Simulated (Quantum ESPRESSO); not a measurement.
How far to go with the plane-wave cutoff: AlN (Fm-3m, 2 atoms in the cell)

```
CELL_PARAMETERS angstrom
      0.00000     2.04469     2.04469
      2.04469     0.00000     2.04469
      2.04469     2.04469     0.00000
ATOMIC_POSITIONS crystal
  Al 0.50000 0.50000 0.50000
  N  0.00000 0.00000 0.00000
```

Method: LDA (PW92), PseudoDojo standard norm-conserving (LDA) pseudopotentials (plane waves; Quantum ESPRESSO).

Base settings: ecutwfc = 85 Ry; occupations = fixed; potentials = {Al: Al.upf, N: N.upf}; K_POINTS = automatic 10 10 10 0 0 0; nbnd = 6; conv_thr = 1e-10 Ry; mixing_beta = 0.7.

The second cell is the first with its lattice scaled by 0.98.

The mesh stays at the base's, so the ladder's end is converged at best in this setting alone.

Only quantities that move along the ladder and can be compared are tabulated.

The count of work is k-points × plane waves × bands × iterations; it is no time. 

The starting cell comes from a database of computed structures (which also holds hypothetical and non-ambient phases and stackings), without a prior relaxation at this level. Its lattice was rescaled by up to half a per cent. In the base run, with a pressure of about -15 GPa the cell is away from its equilibrium volume at this level.

```tsv
ecutwfc	free energy less the last step's (meV/atom)	energy of the compressed cell less the first (meV/atom)	pressure (GPa)	gap on the mesh (eV)	count of work / last
30 Ry	2098.34	-22.29	-92.87	4.037	0.035
34 Ry	1393.81	-23.60	-78.14	4.029	0.053
38 Ry	863.35	-10.76	-62.55	4.069	0.069
42 Ry	525.61	-24.21	-49.61	4.131	0.080
47 Ry	278.67	-30.32	-37.55	4.127	0.11
51 Ry	156.83	-24.49	-30.03	4.161	0.12
59 Ry	41.32	-26.40	-20.65	4.166	0.17
68 Ry	8.10	-26.52	-16.71	4.164	0.21
76 Ry	2.26	-26.64	-15.66	4.165	0.24
85 Ry	1.56	-26.67	-15.46	4.165	0.29
94 Ry	1.46	-26.68	-15.46	4.165	0.31
102 Ry	1.31	-26.69	-15.48	4.165	0.35
115 Ry	1.09	-26.74	-15.48	4.165	0.42
128 Ry	0.96	-26.76	-15.48	4.165	0.49
149 Ry	0.70	-26.77	-15.50	4.165	0.62
170 Ry	0.36	-26.81	-15.51	4.165	0.75
204 Ry	0.00	-26.85	-15.51	4.165	1.0
```

Coarsest ecutwfc that holds the energy of the compressed cell less the first within 1 meV/atom of the last step, with all finer ones: 59 Ry, at 0.17 of the last step's count of work; the step before is off by 2.4 meV/atom.

Coarsest ecutwfc that holds the gap on the mesh within 0.02 eV of the last step, with all finer ones: 51 Ry, at 0.12 of the last step's count of work; the step before is off by 0.038 eV.

Coarsest ecutwfc that holds the free energy within 5 meV/atom of the last step, with all finer ones: 76 Ry, at 0.24 of the last step's count of work; the step before is off by 8.1 meV/atom.

The energy difference between the two cells stays within 1 meV/atom of the last step's from 59 Ry on, the total only from 128 Ry on: much of the error is common to both cells and cancels.

At the lowest cutoff the pressure lies 77.4 GPa under the last step's, the usual sign of Pulay stress in an incomplete plane-wave basis.
